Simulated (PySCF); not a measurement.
Gas-phase reaction: c-Si₃H₆ + 3 C₄H₁₀ (isobutane) → 3 (CH₃)₃Si + 3 CH₃

Energies from PySCF, thermal terms from the rigid-rotor harmonic-oscillator model, ideal gas at 1 bar. † marks an energy on the PBE0/def2-TZVP geometry and frequencies; other levels use their own. CCSD(T) freezes the core. 6-31G* has spherical d functions here. Open shells (unrestricted): (CH₃)₃Si (multiplicity 2), CH₃ (multiplicity 2); the rest are closed-shell singlets. B3LYP is the form with VWN-RPA correlation. c-Si₃H₆, (CH₃)₃Si: computed as isolated molecules; such fragments, hydroxides, amides, oligomers or adducts are transient or little studied in the gas. CCSD(T) isn't extrapolated to the basis-set limit. The harmonic model lacks anharmonicity and excited electronic states, which grow with temperature; levels with a mode under 35 cm⁻¹ are left out. Internal rotation in C₄H₁₀ (isobutane), (CH₃)₃Si is treated as a harmonic vibration of one conformer, which makes the entropy rough.

```json
[
 {"level": "B3LYP/6-31G*", "ΔE electronic, kJ": "718", "ΔH°(298 K), kJ": "676", "ΔS°(298 K), J/K": "420", "ΔG°(1600 K), kJ": "-35"},
 {"level": "CCSD(T)/def2-SVP†", "ΔE electronic, kJ": "775", "ΔH°(298 K), kJ": "733", "ΔS°(298 K), J/K": "410", "ΔG°(1600 K), kJ": "38"},
 {"level": "HF/def2-TZVP†", "ΔE electronic, kJ": "379", "ΔH°(298 K), kJ": "337", "ΔS°(298 K), J/K": "410", "ΔG°(1600 K), kJ": "-357"},
 {"level": "PBE/def2-TZVP†", "ΔE electronic, kJ": "683", "ΔH°(298 K), kJ": "641", "ΔS°(298 K), J/K": "410", "ΔG°(1600 K), kJ": "-54"},
 {"level": "PBE0/def2-SVP†", "ΔE electronic, kJ": "747", "ΔH°(298 K), kJ": "705", "ΔS°(298 K), J/K": "410", "ΔG°(1600 K), kJ": "10"},
 {"level": "r2SCAN/def2-TZVP†", "ΔE electronic, kJ": "604", "ΔH°(298 K), kJ": "562", "ΔS°(298 K), J/K": "410", "ΔG°(1600 K), kJ": "-133"}
]
```
ΔH° is lowest at HF/def2-TZVP† and highest at CCSD(T)/def2-SVP†. No reference value is set beside these.
